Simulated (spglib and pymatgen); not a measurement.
Space group P2₁/c (No. 14); a = 7.390 Å, b = 18.034 Å, c = 7.221 Å, α = 90.00°, β = 118.97°, γ = 90.00°

| atom | site | symmetry | x | y | z |
|---|---|---|---|---|---|
| Cs | 4e | 1 | 0.2286 | 0.5076 | 0.2688 |
| Cs | 4e | 1 | 0.2184 | 0.3078 | 0.2637 |
| Cs | 4e | 1 | 0.7541 | 0.2141 | 0.2104 |
| Cs | 4e | 1 | 0.3603 | 0.0829 | 0.3538 |
| Fe | 4e | 1 | 0.1384 | 0.9052 | 0.1385 |
| O | 2a | -1 | 0.0000 | 0.0000 | 0.0000 |
| O | 4e | 1 | 0.5967 | 0.4017 | 0.3382 |
| O | 4e | 1 | 0.0289 | 0.1729 | 0.0398 |
| O | 4e | 1 | 0.8484 | 0.3947 | 0.0950 |

Question: Treat the ions as point charges Cs +1, Fe +3, O -2: what are the Madelung potentials and the lattice sum per formula unit?

Answer: Ewald energy -275.55 eV per Cs8Fe2O7 (-26586 kJ/mol). Potentials: Cs (4e at 0.229, 0.508, 0.269) -8.63 V, Cs (4e at 0.218, 0.308, 0.264) -8.68 V, Cs (4e at 0.754, 0.214, 0.210) -8.25 V, Cs (4e at 0.360, 0.083, 0.354) -7.99 V, Fe (4e) -35.28 V, O (2a) 21.83 V, O (4e at 0.597, 0.402, 0.338) 19.27 V, O (4e at 0.029, 0.173, 0.040) 18.91 V, O (4e at 0.848, 0.395, 0.095) 18.99 V (zero of potential: the cell average). This is the point-charge term alone, without repulsion, polarisation or covalency.

Structure: Materials Project mp-1198676, relaxed with DFT. (spglib and pymatgen; tolerance 0.01 Å.)
